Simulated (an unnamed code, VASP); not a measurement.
# CeSnO3 in two plane-wave programs, part 2 of 2

One calculation is typed for both programs; each brings its own data sets. How far apart do they land? The cell is generated by rule, not measured, and may not be a known phase. The cell is taken from a series of runs on this material, whose earlier steps may have relaxed, scaled, displaced or heated it; both programs get it as it stands.

VASP 6.6.1 and the unnamed code.

So far: Starting point; VASP: relaxation of cell and atoms, PBEsol.

The structure was built from a prototype and need not be the compound's stable phase.

## 3. The unnamed code: relaxation of cell and atoms, PBEsol

Level of this step: the unnamed code beside VASP: Kohn-Sham DFT, plane waves, PBEsol (unnamed code).

The unnamed code runs on its PAW soft_1 files.

The same cell, functional and mesh now go to the unnamed code, which takes its cutoff from its data sets.

The input, input.yaml:

```yaml
crystal:
  lattice:
    - [4.366378742, 0.0, 0.0]
    - [0.0, 4.366378742, 0.0]
    - [0.0, 0.0, 4.366378742]
  atoms:
    - { symbol: Sn, position: [0.0, 0.0, 0.0] }
    - { symbol: Ce, position: [0.5, 0.5, 0.5] }
    - { symbol: O, position: [0.5, 0.5, 0.0] }
    - { symbol: O, position: [0.5, 0.0, 0.5] }
    - { symbol: O, position: [0.0, 0.5, 0.5] }
kpoints:
  mp_grid: { grid: [8, 8, 8] }
hamiltonian:
  xc: pbesol
  pseudopotentials: { kind: paw, paw: { folder: soft_1 }, xc_functional: pbe }
scf:
  occupations: { method: fixed }
output:
  forces: true
  stress: true
  eigenvalues: true
relax:
  adjacent_minimum: "off"
  f_tol: 0.001
  max_steps: 60
  cell: { stress_tol: 0.01 }
```

Run with:

```sh
$ dft run input.yaml --threads 8 --pin off --max-ram 16384MiB --backend cpu --events-out ev --progress --plain --runs-dir out
```

Numbers of over 12 decimals in the logs are rounded to 6 here.

Output:

```text
Engine: dft, x86_64-unknown-linux-gnu
Pseudopotentials: kind: paw
Pseudopotential: Sn, paw, valence charge 14, recommended cutoff 420 eV (normal), soft_1/Sn.paw
Pseudopotential: Ce, paw, valence charge 12, recommended cutoff 420 eV (normal), soft_1/Ce.paw
Pseudopotential: O, paw, valence charge 6, recommended cutoff 420 eV (normal), soft_1/O.paw
Functional definition: PBEsol
  exchange = pbesol_x
  correlation = pbesol_c
Crystal: 5 atoms, lattice volume = 83.246 Å³
Basis set: ecut = 420 eV, 1647 PW (Γ), exchange–correlation on 60×60×60 points (8 copies of the dense FFT grid, shifted against one another)
Bands: 27, of which v1, the nominal top of the filled ones, is band 22 counted from 1 (21 counted from 0)
Symmetry: 48 space group operations
Space group: Pm-3m (ITA 221), of the structure as read, at distance tolerance 4.4e-5 Å
k-points: 35 of 512
Non-local potential: Sn, projectors of the file, l = 0: 2, l = 1: 2, l = 2: 2, l = 3: 1
Non-local potential: Ce, projectors of the file, l = 0: 3, l = 1: 2, l = 2: 2, l = 3: 3
Non-local potential: O, projectors of the file, l = 0: 2, l = 1: 2, l = 2: 1
PAW form: soft (Blöchl's): semilocal exchange-correlation on the pseudo side does not see the compensation charge
PAW frozen core: Sn, regenerated for the run's functional, and the local potential with it (the file was generated under x = pbe(κ = 0.804, μ = 0.219515), c = pbe(β = 0.066725))
PAW frozen core: Ce, regenerated for the run's functional, and the local potential with it (the file was generated under x = pbe(κ = 0.804, μ = 0.219515), c = pbe(β = 0.066725))
PAW frozen core: O, regenerated for the run's functional, and the local potential with it (the file was generated under x = pbe(κ = 0.804, μ = 0.219515), c = pbe(β = 0.066725))
PAW one-centre angular grid: Sn, 590 points (default); XC on 64 Gauss nodes
PAW one-centre angular grid: Ce, 590 points (default); XC on 64 Gauss nodes
PAW one-centre angular grid: O, 110 points (default); XC on 64 Gauss nodes
Initial density: superposition of atomic densities (chi_scale 0.1, normalization cell, long waves kept (reshape's long-wave potential 0.00 eV rms))
Initial wavefunctions: pseudopotential atomic-orbital guess
Functional: x = pbesol(κ = 0.804, μ = 0.123457), c = pbesol(β = 0.046)
SCF iter   1: F=—  HF=-14122.588205 eV  |F-HF|=—  |Δ(HF+E_count)|=         —  Δρ=9.69e-2  dr2=1.48e1  ethr=3.10e-3  ⟨swp⟩=3.2  Hψ=3358  notcnv=0  defer=46
preconditioner: auto → Resta (q_TF=auto, 2.453 Å⁻¹)  ε∞=6.3  [insulator: Δε(μ)=0.834 eV  Ē_g=11.481 eV  n_scr=18 (ndim 8)  ℏωp=26.4 eV  f_vac=0.000  ε∞_Penn≈6.3]
SCF iter   2: F=—  HF=-14122.603227 eV  |F-HF|=—  |Δ(HF+E_count)|=   1.50e-2  Δρ=1.01e-1  dr2=8.82e0  ethr=3.10e-3  ⟨swp⟩=2.9  Hψ=2241  notcnv=0  defer=78
SCF iter   3: F=—  HF=-14120.771349 eV  |F-HF|=—  |Δ(HF+E_count)|=    1.83e0  Δρ=3.92e-2  dr2=1.40e0  ethr=3.10e-3  ⟨swp⟩=3.6  Hψ=2793  notcnv=0  defer=51
SCF iter   4: F=—  HF=-14120.536229 eV  |F-HF|=—  |Δ(HF+E_count)|=   2.35e-1  Δρ=3.37e-2  dr2=1.73e0  ethr=3.10e-3  ⟨swp⟩=3.4  Hψ=2643  notcnv=0  defer=43
SCF iter   5: F=—  HF=-14120.293389 eV  |F-HF|=—  |Δ(HF+E_count)|=   2.43e-1  Δρ=1.93e-2  dr2=4.08e-1  ethr=3.10e-3  ⟨swp⟩=2.5  Hψ=1668  notcnv=0  defer=49
SCF iter   6: F=—  HF=-14120.240698 eV  |F-HF|=—  |Δ(HF+E_count)|=   5.27e-2  Δρ=5.13e-3  dr2=2.33e-2  ethr=9.27e-4  ⟨swp⟩=3.3  Hψ=1768  notcnv=0  defer=61
SCF iter   7: F=—  HF=-14120.236829 eV  |F-HF|=—  |Δ(HF+E_count)|=   3.87e-3  Δρ=6.99e-4  dr2=2.38e-4  ethr=5.30e-5  ⟨swp⟩=3.3  Hψ=1653  notcnv=0  defer=62
SCF iter   8: F=—  HF=-14120.236825 eV  |F-HF|=—  |Δ(HF+E_count)|=   3.93e-6  Δρ=3.37e-4  dr2=9.24e-5  ethr=5.41e-7  ⟨swp⟩=2.8  Hψ=1476  notcnv=0  defer=93
SCF iter   9: F=—  HF=-14120.236672 eV  |F-HF|=—  |Δ(HF+E_count)|=   1.52e-4  Δρ=3.07e-4  dr2=9.70e-5  ethr=2.10e-7  ⟨swp⟩=1.0  Hψ=934  notcnv=0  defer=59
SCF iter  10: F=—  HF=-14120.236660 eV  |F-HF|=—  |Δ(HF+E_count)|=   1.17e-5  Δρ=1.15e-4  dr2=1.41e-5  ethr=2.10e-7  ⟨swp⟩=2.0  Hψ=1069  notcnv=0  defer=49
SCF iter  11: F=—  HF=-14120.236658 eV  |F-HF|=—  |Δ(HF+E_count)|=   1.98e-6  Δρ=2.63e-5  dr2=7.70e-7  ethr=3.21e-8  ⟨swp⟩=1.9  Hψ=1132  notcnv=0  defer=50
SCF iter  12: F=-14120.236658 eV  HF=-14120.236658 eV  |F-HF|=2.28e-9  |Δ(HF+E_count)|=   1.02e-7  Δρ=1.60e-6  dr2=2.62e-9  ethr=2.27e-10  ⟨swp⟩=9.3  Hψ=5079  notcnv=0
SCF 1 converged in 12 iterations: F = -14120.236658 eV  dr2 = 2.62e-9
  greatest PAW one-centre occupation: 0.993 electrons in one spin orbital (limit 2), on the Sn atom at site 0 (counted from 0), in its partial waves of l = 2
relax step   1: F+E_penalty+E_count = -14120.23665839 eV  Δ(F+E_penalty+E_count) = +0.000e0 eV  max|allowed force component| = 1.494e-29 eV/Å  Δτ_max = 0.0000 Å  P = -0.007 GPa  Ω = 83.246 Å³  (12 SCF iters, dr2 threshold 1.00e-7 eV, accepted)
Initial density: handed on by an earlier stage of this run
Initial wavefunctions: pseudopotential atomic-orbital guess (no wavefunctions were taken with the density)
iter 1 solved again at ethr=2.97e-8 eV; its pass at ethr=3.10e-3 eV (dr2=1.30e-5 eV) is discarded
SCF iter   1: F=—  HF=-14120.236816 eV  |F-HF|=—  |Δ(HF+E_count)|=         —  Δρ=6.24e-6  dr2=2.28e-8  ethr=2.97e-8  ⟨swp⟩=3.3  Hψ=6264  notcnv=0  defer=93
preconditioner: auto → Resta (q_TF=auto, 2.453 Å⁻¹)  ε∞=5.0  [insulator: Δε(μ)=1.189 eV  Ē_g=13.175 eV  n_scr=18 (ndim 8)  ℏωp=26.4 eV  f_vac=0.000  ε∞_Penn≈5.0]
SCF iter   2: F=—  HF=-14120.236658 eV  |F-HF|=—  |Δ(HF+E_count)|=   1.58e-4  Δρ=7.88e-6  dr2=5.24e-8  ethr=5.18e-11  ⟨swp⟩=3.0  Hψ=1907  notcnv=0  defer=45
SCF iter   3: F=—  HF=-14120.236658 eV  |F-HF|=—  |Δ(HF+E_count)|=   7.13e-9  Δρ=2.04e-6  dr2=1.92e-9  ethr=5.18e-11  ⟨swp⟩=2.0  Hψ=1230  notcnv=0  defer=45
SCF iter   4: F=—  HF=-14120.236658 eV  |F-HF|=—  |Δ(HF+E_count)|=  9.09e-12  Δρ=1.19e-6  dr2=4.76e-10  ethr=4.36e-12  ⟨swp⟩=1.7  Hψ=959  notcnv=0  defer=45
SCF iter   5: F=—  HF=-14120.236658 eV  |F-HF|=—  |Δ(HF+E_count)|=  1.36e-10  Δρ=2.66e-7  dr2=3.82e-11  ethr=1.08e-12  ⟨swp⟩=1.9  Hψ=1011  notcnv=0  defer=45
SCF iter   6: F=-14120.236658 eV  HF=-14120.236658 eV  |F-HF|=1.82e-12  |Δ(HF+E_count)|=  5.46e-12  Δρ=2.90e-8  dr2=5.54e-13  ethr=1.00e-12  ⟨swp⟩=10.8  Hψ=5622  notcnv=0
SCF 2 converged in 6 iterations: F = -14120.236658 eV  dr2 = 5.54e-13
relax step   2: F+E_penalty+E_count = -14120.23665839 eV  Δ(F+E_penalty+E_count) = -2.190e-9 eV  max|allowed force component| = 1.094e-29 eV/Å  Δτ_max = 0.0000 Å  P = -0.007 GPa  Ω = 83.246 Å³  stress off target by 7.44e-3 GPa  SCF on the basis re-selected at this cell (its energy is not comparable with the rows above)  (6 SCF iters)
basis re-selected at this cell: Δ(F+E_penalty+E_count) = -2.190e-9 eV, ΔP = +0.000 GPa vs the last step (what re-selecting the basis moved, of the pressure what is left beyond the Pulay correction that the steps carried, after the strain that the cell walked since its last selection, with what the two solves' SCF thresholds leave and, on support functions, any second-order correction that the steps lacked; it is no m [...]
SCF converged after 6 iterations
Free energy (F): -14120.236658 eV
Harris-Foulkes:  -14120.236658 eV  (|F-HF|=1.82e-12)
Internal energy: -14120.236658 eV  (E = F + TS)
E sigma→0 (E₀):  -14120.236658 eV
Fermi energy:    8.275313 eV
--- Per-component energies (eV) ---
  E_band       = -140.467859
  E_kinetic    = 908.297395
  E_local      = -2409.006463  (includes V_loc(G=0)·N_el)
  E_nonlocal   = 404.579696
  E_hartree    = 1006.033564
  E_xc         = -483.597486
  E_vxc        = -525.156603  (∫ρ·V_xc dr)
  E_paw        = -10246.978019  (= ΣΔE_a)
  E_vpaw       = -531.251502  (= ΣTr[D̂ρ^β])
  E_aug_tail   = 0.002485  (compensation charges beyond the density's cutoff)
  E_ewald      = -3300.184383
  E_core_change = 0.616553  (= ΣΔE_core)
  E_smearing   = -0.000000  (= −TS)
  E_closure    = -0.000000  (closes the sum)
  Σ components = -14120.236658   (vs F -14120.236658, Δ=0.00e0)
--- Forces (eV/Å), atoms counted from 1 ---
  atom   1  Sn     0.00000000    -0.00000000    -0.00000000
  atom   2  Ce     0.00000000    -0.00000000     0.00000000
  atom   3  O      0.00000000    -0.00000000     0.00000000
  atom   4  O      0.00000000    -0.00000000     0.00000000
  atom   5  O      0.00000000    -0.00000000     0.00000000
  max |Σ_I F_I| component: 4.13e-29 eV/Å
--- Stress (GPa, compression-positive) ---
       -0.007439       0.000000       0.000000
       -0.000000      -0.007439       0.000000
        0.000000       0.000000      -0.007439
  P = ⅓ Tr σ = -0.0074 GPa (-0.074 kbar)
--- Band table (eV; the first three rows and the last of 35) ---
  k-point 0: bands = [... 18 lower, 6.7822, 8.2753, 8.2753, 8.2753, 10.9043, 11.4132, 11.4132, 11.4132, ... 1 higher]
  k-point 1: bands = [... 18 lower, 6.7399, 7.8878, 8.2659, 8.2659, 10.9002, 11.3498, 11.3498, 11.4119, ... 1 higher]
  k-point 2: bands = [... 18 lower, 6.6791, 6.9675, 8.2559, 8.2559, 10.8905, 11.0500, 11.2414, 11.2414, ... 1 higher]
  k-point 34: bands = [... 18 lower, 6.3962, 7.8132, 7.8132, 7.8132, 10.9337, 10.9337, 10.9337, 10.9372, ... 1 higher]
--- Relaxed structure (1 steps of the walk, 1 accepted, 1 SCFs on fresh bases) ---
  F+E_penalty+E_count = -14120.23665839 eV   max|allowed force component| = 1.094e-29 eV/Å   (the final SCF, on the basis selected at the relaxed cell)
  cell:  # Å, volume = 83.2462 Å³
    - [4.366378742, 0.0, 0.0]
    - [0.0, 4.366378742, 0.0]
    - [0.0, 0.0, 4.366378742]
  atoms:
    - { symbol: Sn, position: [0.0, 0.0, 0.0] }
    - { symbol: Ce, position: [0.5, 0.5, 0.5] }
    - { symbol: O, position: [0.5, 0.5, 0.0] }
    - { symbol: O, position: [0.5, 0.0, 0.5] }
    - { symbol: O, position: [0.0, 0.5, 0.5] }
```

Elapsed: 1.8 s, on 8 threads of Intel Xeon 6975P-C (Granite Rapids), shared host; peak memory 0.58 GiB.

Reading the cycles: dr2 is the Hartree energy of the density residual (eV), the measure of convergence; HF is the Harris–Foulkes estimate of the energy, which meets the free energy F at convergence.

## 4. Comparison

Known differences besides the potentials themselves: fixed occupations in the unnamed code, narrow Gaussian smearing in VASP; the cutoff is 420 eV in the unnamed code and 600 eV in VASP; the unnamed code makes its cores anew for this functional, VASP keeps those of its PBE data sets; the unnamed code adds a Pulay correction to the stress that steers its cell, VASP none. Total energies have different zeros and are not compared.

Both answers:

```csv
quantity,unnamed code,VASP,difference
volume (Å³),83.25,83.20,+0.06 %
"edge a after relaxation, in the typed setting (Å)",4.366,4.365,+0.02 %
```

## 5. What came out

```yaml
difference_in_volume_relaxation_of_cell_and_atoms_pbesol: 0.061 %
```

What this shows: The difference in volume is 0.061 % (relaxation of cell and atoms, PBEsol), within the 1.2 % picked in this series as the mark of a large difference, as far as the stopping tolerances let one tell. How closely two codes agree says nothing of how well the functional describes the real material.

[Lines on the potential files, build, host, timing and source positions are cut from VASP's logs without a mark.]

[Logs are printed without paths, hosts, clocks, repeated set-up lines and the standing remarks that a program may print on its own settings, such as how far it seeks lower states.]

[Hosts, paths, dates, database ids (printed as entryN), source tags and the programs' standing remarks are cut or masked in the printed files.]

[VASP runs that did not converge can be left out without a line of their own.]
